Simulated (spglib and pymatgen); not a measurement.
Space group Amm2 (No. 38); a = 4.0967 Å, b = 11.7553 Å, c = 6.3299 Å, α = 90.00°, β = 90.00°, γ = 90.00°

```csv
atom,site,symmetry,x,y,z
Sc,4e,m..,0.5000,0.2167,0.1781
Sc,2b,mm2,0.5000,0.5000,0.0144
Ga,4d,m..,0.0000,0.1554,0.4593
Ga,2b,mm2,0.5000,0.5000,0.4989
Ga,4d,m..,0.0000,0.3710,0.3684
Co,2a,mm2,0.0000,0.0000,0.2003
```

**Question.** Do the factor-group analysis of the Γ-point phonons.

**Answer.** Point group mm2, 9 atoms in the primitive cell, 27 modes. Γ = 9A1 + 3A2 + 6B1 + 9B2. Acoustic: A1 + B1 + B2. IR active: 8A1 + 5B1 + 8B2. Raman active: 8A1 + 3A2 + 5B1 + 8B2. Silent: none. (Labels as in phonopy's character tables, standard setting.)…

Structure: Materials Project mp-1219418, relaxed with DFT. Worked out with spglib and pymatgen to 0.01 Å.
